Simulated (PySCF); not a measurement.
Gas-phase reaction: 2 AlH + 3 F2 + 2 N2H2 = 2 AlF3.NH3 + 2 N

Computed with PySCF and rigid-rotor harmonic-oscillator thermochemistry at 1 bar. † marks an energy on the PBE0/def2-TZVP geometry and frequencies; other levels use their own. CCSD(T) freezes the core. Open shells (unrestricted): N (multiplicity 4); the rest are closed-shell singlets. Adducts (AlF3.NH3) have no counterpoise correction, and HF, PBE, BLYP, B3LYP and PBE0 lack dispersion. AlF3.NH3: computed as isolated molecules; such fragments, hydroxides, amides, oligomers or adducts are transient or little studied in the gas. CCSD(T) isn't extrapolated to the basis-set limit; its ΔH°(298 K) is -2761.0 kJ in def2-SVP and -2793.7 kJ in def2-TZVPP. The harmonic model lacks anharmonicity and excited electronic states, which grow with temperature; levels with a mode under 35 cm⁻¹ are left out. Soft modes under 120 cm⁻¹ make the harmonic entropy rough for AlF3.NH3. Warning, point group unlike the PBE0 one: AlF3.NH3 (PBE/def2-SVP).

ΔH° and ΔS° at 298 K: CCSD(T)/def2-SVP† -2761 kJ, -409 J/K; M06-2X/def2-TZVP† -2838 kJ, -409 J/K; PBE/def2-SVP -2447 kJ, -439 J/K; PBE0/def2-QZVP† -2732 kJ, -409 J/K; PBE0/def2-TZVP -2704 kJ, -409 J/K; r2SCAN/def2-TZVP† -2811 kJ, -409 J/K.

Question: With the heat capacities included, give log10 K (1 bar) at 600, 1200, 1400, 2000, 2500 K from CCSD(T)/def2-SVP†, M06-2X/def2-TZVP†, PBE/def2-SVP, PBE0/def2-QZVP†, PBE0/def2-TZVP, r2SCAN/def2-TZVP†.

Answer: 
```
T (K)  CCSD(T)/def2-SVP†  M06-2X/def2-TZVP†  PBE/def2-SVP  PBE0/def2-QZVP†  PBE0/def2-TZVP  r2SCAN/def2-TZVP†
-----  -----------------  -----------------  ------------  ---------------  --------------  -----------------
600                219.4              226.0         190.5            216.8           214.4              223.7
1200               100.2              103.5          85.0             98.9            97.7              102.4
1400                83.3               86.1          70.0             82.2            81.1               85.1
2000                53.1               55.1          43.3             52.3            51.6               54.4
2500                39.1               40.7          31.0             38.5            37.9               40.1
```
